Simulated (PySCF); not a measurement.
Gas-phase reaction: 2 GaBr3 + 2 H = 2 GaH + 3 Br2

Energies from PySCF, thermal terms from the rigid-rotor harmonic-oscillator model, ideal gas at 1 bar. † marks an energy on the PBE0/def2-TZVP geometry and frequencies; other levels use their own. MP2 freezes the core. 6-31G* has spherical d functions here. Open shells (unrestricted): H (multiplicity 2); the rest are closed-shell singlets. Br, Ga: all electrons, no relativistic terms. GaH: computed as isolated molecules; such fragments, hydroxides, amides, oligomers or adducts are transient or little studied in the gas. MP2 isn't extrapolated to the basis-set limit; its ΔH°(298 K) is 901.1 kJ in def2-SVP and 861.7 kJ in def2-TZVPP. The harmonic model lacks anharmonicity and excited electronic states, which grow with temperature; levels with a mode under 35 cm⁻¹ are left out. Soft modes under 120 cm⁻¹ make the harmonic entropy rough for GaBr3.

ΔH° and ΔS° at 298 K: HF/6-31G* 848 kJ, 188 J/K; HF/def2-TZVP† 850 kJ, 185 J/K; MP2/def2-SVP† 901 kJ, 185 J/K; MP2/def2-TZVPP† 862 kJ, 185 J/K; PBE/def2-TZVP† 665 kJ, 185 J/K; PBE0/def2-SVP† 764 kJ, 185 J/K.

Q: With the heat capacities included, give log10 K (1 bar) at 800, 1000, 1400, 1600, 2000 K from HF/6-31G*, HF/def2-TZVP†, MP2/def2-SVP†, MP2/def2-TZVPP†, PBE/def2-TZVP†, PBE0/def2-SVP†.

A: 
```
T (K)  HF/6-31G*  HF/def2-TZVP†  MP2/def2-SVP†  MP2/def2-TZVPP†  PBE/def2-TZVP†  PBE0/def2-SVP†
-----  ---------  -------------  -------------  ---------------  --------------  --------------
800        -46.2          -46.5          -49.8            -47.2           -34.4           -40.8
1000       -35.3          -35.6          -38.3            -36.2           -25.9           -31.1
1400       -23.1          -23.3          -25.2            -23.7           -16.4           -20.1
1600       -19.3          -19.5          -21.2            -19.9           -13.4           -16.7
2000       -14.0          -14.2          -15.5            -14.5            -9.4           -11.9
```
